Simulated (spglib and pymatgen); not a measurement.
# Mn3Pd5 in Cmmm

Space group Cmmm (No. 65); a = 7.1691 Å, b = 8.1679 Å, c = 4.0991 Å, α = 90.00°, β = 90.00°, γ = 90.00°

```csv
atom,site,symmetry,x,y,z
Mn,2a,mmm,0.0000,0.0000,0.0000
Mn,4j,m2m,0.5000,0.2243,0.5000
Pd,2b,mmm,0.0000,0.5000,0.0000
Pd,4e,..2/m,0.2500,0.2500,0.0000
Pd,4h,2mm,0.2765,0.5000,0.5000
```

In the conventional cell, repeated periodically, the Mn atom at (0.0000, 0.0000, 0.0000) of the first cell is replaced by Sc; no atom relaxes.

**Question.** Which space group has the crystal after this change?

**Answer.** Orthorhombic, point group mmm (order 8, from 8), Pearson symbol oP16. Geometry alone; nothing is said of energy. Sites in one of the equivalent settings:

Space group Pmmm (No. 47); a = 4.0991 Å, b = 7.1691 Å, c = 8.1679 Å, α = 90.00°, β = 90.00°, γ = 90.00°

| atom | site | symmetry | x | y | z |
|---|---|---|---|---|---|
| Sc | 1a | mmm | 0.0000 | 0.0000 | 0.0000 |
| Mn | 2t | mm2 | 0.5000 | 0.5000 | 0.2243 |
| Pd | 1e | mmm | 0.0000 | 0.5000 | 0.0000 |
| Pd | 4u | m.. | 0.0000 | 0.2500 | 0.2500 |
| Pd | 2o | m2m | 0.5000 | 0.2235 | 0.0000 |
| Mn | 1g | mmm | 0.0000 | 0.5000 | 0.5000 |
| Mn | 2s | mm2 | 0.5000 | 0.0000 | 0.2757 |
| Pd | 1c | mmm | 0.0000 | 0.0000 | 0.5000 |
| Pd | 2p | m2m | 0.5000 | 0.2765 | 0.5000 |

The structure is the DFT-relaxed one (GGA, GGA+U or r2SCAN) of Materials Project entry mp-1078895. (spglib and pymatgen; tolerance 0.01 Å.)
